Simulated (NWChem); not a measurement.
Isomers of C₃H₆OSi, each optimised at PBE0/def2-SVP with NWChem, gas phase unless a solvent is named. Flexible species stand in one conformer each, which need not be the lowest.  Relative energies count from the lowest isomer at each level and are electronic, without zero-point energy, on those geometries. Shieldings are non-relativistic GIAO values without spin-orbit effects.

A: C=C1C[SiH2]O1
B: C(CO[SiH3])#C
C: C1=C[C@@H]([SiH3])O1
D: C1=C[SiH2]OC1

```csv
quantity,A,B,C,D
"relative energy, Hartree-Fock/def2-TZVP (kcal/mol)",16.4,38.9,69.3,0.0
"highest harmonic frequency (cm⁻¹), PBE0/def2-SVP",3300,3491,3317,(withheld)
"29Si shift against tetramethylsilane, PBE0/pcSseg-1 (ppm)",13.5,-29.9,-60.2,(withheld)
```

Fill in the missing entries.


- highest harmonic frequency (cm⁻¹), PBE0/def2-SVP, D: 3235
- 29Si shift against tetramethylsilane, PBE0/pcSseg-1 (ppm), D: 3.2
